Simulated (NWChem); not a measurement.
**Tetragonal strain in BeSe (zincblende structure): splitting of valleys and valence bands**

Program: NWChem. Level: LDA (Vosko), Troullier-Martins pseudopotentials (valence charges Se 6, Be 2, d shells of Se in the core), cutoff 30 Ha, shifted 4×4×4 mesh, two-atom cell, no spin-orbit coupling. The cubic cell (a = 5.067 Å, near this level's equilibrium) is stretched by 1 + δ along x and y and by (1 + δ)^−2 along z, at constant volume; symmetry keeps the atoms on their sites. The table gives the lowest empty level on the line to X along z less that along x, and the single valence level at Γ less the pair from which it splits.

| δ | ε_zz − ε_xx | valley splitting (eV) | valence splitting (eV) |
|---|---|---|---|
| -0.020 | 0.0612 | 0.461 | -0.387 |
| -0.010 | 0.0303 | 0.226 | -0.182 |
| -0.005 | 0.0151 | 0.112 | -0.087 |
| 0.005 | -0.0149 | -0.110 | 0.083 |
| 0.010 | -0.0297 | -0.217 | 0.161 |
| 0.020 | -0.0588 | ? | ? |

Task: The valley splitting goes as Ξᵤ(ε_zz − ε_xx) and, without spin-orbit coupling, the valence splitting as 3b(ε_zz − ε_xx). Fit both through zero and predict the withheld row.

Result: Ξᵤ ≈ 7.5 eV and 3b ≈ -6.1 eV, so b ≈ -2.0 eV; the rows leave the lines by up to 0.020 eV. Predicted against computed: valley -0.440 against -0.424 eV, valence 0.358 against 0.303 eV.
